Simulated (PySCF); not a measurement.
Zn(Br)(GeH3) (BrGeH3Zn), SMILES [GeH3][Zn][Br]. Heavy atoms are numbered as in [Zn:1]([Br:2])[GeH3:3]. Hydrogens are named by the atom that carries them.

Geometry: ωB97X-D3(BJ)/def2-SVP. The structure was generated by enumeration; whether it is a known compound was not checked.

Level of theory: PBE/pcSseg-1 run with PySCF.

GIAO shieldings, no solvent; atoms alike by connectivity are averaged. δ = σ(ref) − σ: ⁷³Ge against GeH4 (σ = 1614.4 ppm); ¹H against TMS (σ = 31.49 ppm), references at their B3LYP-D3(BJ)/def2-TZVP geometries, non-relativistic (without spin–orbit terms, shifts of atoms bonded to Cl or Br come out too high).

Computed chemical shifts:
| nucleus | atoms | count | δ (ppm) |
|---|---|---|---|
| ⁷³Ge | Ge3 (GeH3) | 1 | -75.1 |
| ¹H | H on Ge3 | 3 | 3.67 |
